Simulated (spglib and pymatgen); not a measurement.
Al₆Fe in Cmcm

Space group Cmcm (No. 63); a = 7.3624 Å, b = 6.3936 Å, c = 8.6881 Å, α = 90.00°, β = 90.00°, γ = 90.00°

```tsv
atom	site	symmetry	x	y	z
Al	8e	2..	0.3233	0.0000	0.0000
Al	8f	m..	0.0000	0.1473	0.0988
Al	8g	..m	0.3179	0.2914	0.2500
Fe	4c	m2m	0.0000	0.4617	0.2500
```

How many optical modes are there at Γ, of which symmetry, and which show in IR and Raman spectra?

Point group mmm, 14 atoms in the primitive cell, 42 modes. Γ = 6Ag + 6B1g + 4B2g + 5B3g + 3Au + 6B1u + 7B2u + 5B3u. Acoustic: B1u + B2u + B3u. IR active: 5B1u + 6B2u + 4B3u. Raman active: 6Ag + 6B1g + 4B2g + 5B3g. Silent: 3Au. (Labels as in phonopy's character tables, standard setting.)

Structure: Materials Project mp-570001, relaxed with DFT. Analysis: spglib and pymatgen, 0.01 Å.
